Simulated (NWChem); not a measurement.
## Atomisation of C3H8OSi

```xyz
13

C      2.8669     0.6202    -0.2585
C      1.8214    -0.2045    -0.1877
O      0.5519     0.2307    -0.0479
C     -0.4541    -0.7558     0.0067
Si    -2.1337     0.1038     0.2197
H      3.8710     0.2113    -0.3705
H      2.7361     1.7031    -0.2060
H      1.9386    -1.2958    -0.2394
H     -0.2871    -1.4534     0.8510
H     -0.4670    -1.3678    -0.9166
H     -2.4003     1.0068    -0.9377
H     -3.1886    -0.9549     0.2780
H     -2.1511     0.8924     1.4861
```
Charge 0, spin multiplicity 1.

Everything below was run with NWChem. All single points use one geometry, from PBE0/def2-SVP, with no frequency check, so it may be a saddle point. It is one conformer; others weren't searched.

Basis set: def2-SVP. The atomisation energy is electronic alone: no zero-point, thermal, spin-orbit or counterpoise terms. No value is extrapolated to the basis-set limit. Free atoms are single determinants with multiplicities C 3, O 3, Si 3, H 2.

The structure started from a generated list of species. The stability of the SCF solutions was not checked. Open-shell Hartree-Fock references start from PBE0 orbitals.

For the atomisation energy, HF gives 858.2 kcal/mol and BHandHLYP gives 1125.6 kcal/mol. What do PBE0, BLYP, PBE give?

PBE0: 1160.6 kcal/mol; BLYP: 1149.3 kcal/mol; PBE: 1179.8 kcal/mol.
